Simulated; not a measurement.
Worked example: self-consistent single point of NaH (Fm-3m, 2 atoms in the cell) in the unnamed code.

Level of theory: HSE06, default PAW files made with PBE (plane waves; the unnamed code).

```
NaH
1.0
    0.00000     2.38642     2.38642
    2.38642     0.00000     2.38642
    2.38642     2.38642     0.00000
Na H
1 1
Cartesian
  0.00000   0.00000   0.00000
  2.38642   2.38642   2.38642
```

Reference input (self-consistent single point, DFT, PBE0, plane waves, default PAW files made with PBE): basis.ecutwfc = 420 eV; kpoints.mp_grid.grid = 8 8 8; hamiltonian.xc = pbe0; hamiltonian.pseudopotentials = {kind: paw} (the program's default PAW files); scf.occupations.method = fixed. This run's input differs from it in these lines:

Input for the unnamed code:
```diff
@@ -14,3 +14,3 @@
 hamiltonian:
-  xc: pbe0
+  xc: hse06
   pseudopotentials: { kind: paw }
```

Log, with long lists cut:

```
   [... inner SCF lines left out ...]
SCF 1 stopped early in 2 iterations: F = -1502.677438 eV  dr2 = 1.22e-5
Functional: x = pbe(κ = 0.804, μ = 0.2195149727645171) + 0.25 (exact − pbe) at short range (hse, ω = 0.20786987370883472 Å⁻¹), c = pbe(β = 0.06672455060314922); HSE06 as pw.x's `hse` composes it (authors' and Libxc's form: `xc: wpbeh`)
Exchange kernel: α = 0.2500, screened, ω = 0.2079 Å⁻¹, Wigner–Seitz truncation, v(0) = 1046.8884 eV·Å³, q-mesh 8×8×8, nearest image of the exchange supercell L = 27.00 Å, pair-density grid 15×15×15, without the augmentation charges, whose exchange [...]
SCF 2 stopped early in 5 iterations: F = -1502.901416 eV  dr2 = 6.58e-7
hybrid outer 1: dexx = +1.279e-3 eV, tail = 5.45e-6 eV
Exchange kernel: α = 0.2500, screened, ω = 0.2079 Å⁻¹, Wigner–Seitz truncation, v(0) = 1046.8884 eV·Å³, q-mesh 8×8×8, nearest image of the exchange supercell L = 27.00 Å, pair-density grid 15×15×15, without the augmentation charges, whose exchange [...]
SCF 3 converged in 3 iterations: F = -1502.901356 eV  dr2 = 5.65e-9
hybrid outer 2: dexx = +4.891e-8 eV, tail = 2.23e-8 eV, Δε = 2.52e-3 eV (about 2.52e-4 eV left of the loop's levels)
hybrid SCF converged: 2 outer / 8 inner (+2 warm-up), last move |dexx| = 4.89e-8 eV, tail = 2.23e-8 eV
Stability not checked (fock_operator)
Free energy (F): -1502.901356 eV
Frozen-core exchange: fock
Internal energy: -1502.901356 eV  (E = F + TS)
E sigma→0 (E₀):  -1502.901356 eV
Fermi energy:    0.268380 eV
--- Forces (eV/Å), atoms counted from 1 ---
  atom   1  Na     0.00000000    -0.00000000    -0.00000000
  atom   2  H      0.00000000    -0.00000000    -0.00000000
--- Stress (GPa, compression-positive) ---
        0.508512      -0.000000       0.000000
       -0.000000       0.508512       0.000000
        0.000000      -0.000000       0.508512
  P = ⅓ Tr σ = 0.5085 GPa (5.085 kbar)
  The stress holds the Pulay correction. Without it, at fixed plane waves, as pw.x and ABINIT print it: P = 0.4513 GPa
```

The run converged, with 10 iterations in all over 3 SCF loops. Against the reference run the pressure hardly changes (0.53 to 0.51 GPa) and the gap on the mesh goes from 5.602 to 4.878 eV.

The starting cell comes from a database of computed structures (which also holds hypothetical and non-ambient phases and stackings), without a prior relaxation at this level. The unnamed code's pressure includes its estimate of the finite-basis (Pulay) stress.
